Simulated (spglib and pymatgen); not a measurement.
The cell below is in an arbitrary setting: basis, origin, orientation and order of atoms are not standard.

```cif
data_Cs8Se4
_chemical_formula_sum 'Cs8 Se4'
_space_group_name_H-M_alt 'P 1'
_space_group_IT_number 1
_cell_length_a 12.21995
_cell_length_b 10.53997
_cell_length_c 5.54346
_cell_angle_alpha 58.268
_cell_angle_beta 63.023
_cell_angle_gamma 76.197
loop_
_space_group_symop_operation_xyz
  'x, y, z'
loop_
_atom_site_label
_atom_site_type_symbol
_atom_site_fract_x
_atom_site_fract_y
_atom_site_fract_z
_atom_site_occupancy
Cs1 Cs 0.62657 0.20590 0.44625 1
Cs2 Cs 0.52837 0.87697 0.37338 1
Cs3 Cs 0.77367 0.49614 0.50891 1
Cs4 Cs 0.87187 0.82507 0.58178 1
Cs5 Cs 0.12657 0.99614 0.65601 1
Cs6 Cs 0.02837 0.32507 0.92528 1
Cs7 Cs 0.27367 0.70590 0.29915 1
Cs8 Cs 0.37187 0.37697 0.02988 1
Se1 Se 0.58785 0.60580 0.08507 1
Se2 Se 0.31239 0.10580 0.86053 1
Se3 Se 0.81239 0.09624 0.87009 1
Se4 Se 0.08785 0.59624 0.09463 1
```

Question: Find the space group, the conventional cell and the occupied Wyckoff positions.

Answer: Orthorhombic, point group mmm, Pearson symbol oP12; the primitive cell holds 12 atoms. Sites, in one of the equivalent choices of origin:

Space group Pnma (No. 62); a = 8.964 Å, b = 5.543 Å, c = 10.890 Å, α = 90.00°, β = 90.00°, γ = 90.00°

```csv
atom,site,symmetry,x,y,z
Cs,4c,.m.,0.0260,0.2500,0.8283
Cs,4c,.m.,0.1451,0.2500,0.4264
Se,4c,.m.,0.2452,0.2500,0.1123
```

Structure: Materials Project mp-1011696, relaxed with DFT. Analysis: spglib and pymatgen, 0.01 Å.
